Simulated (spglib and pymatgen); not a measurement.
## BaRh2 in Fd-3m

Space group Fd-3m, origin choice 1 (No. 227); a = b = c = 7.915 Å, α = β = γ = 90.00°

```json
[
 {"atom": "Ba", "site": "8b", "symmetry": "-43m", "x": "0.5000", "y": "0.5000", "z": "0.5000"},
 {"atom": "Rh", "site": "16c", "symmetry": ".-3m", "x": "0.1250", "y": "0.1250", "z": "0.1250"}
]
```

**Question.** Decompose the zone-centre vibrations into irreducible representations and say which are IR or Raman active.

**Answer.** Point group m-3m, 6 atoms in the primitive cell, 18 modes. Γ = T2g + A2u + Eu + 3T1u + T2u. Acoustic: T1u. IR active: 2T1u. Raman active: T2g. Silent: A2u + Eu + T2u. (Labels as in phonopy's character tables, standard setting.)

The structure is the DFT-relaxed one (GGA, GGA+U or r2SCAN) of Materials Project entry mp-568430. Worked out with spglib and pymatgen to 0.01 Å.
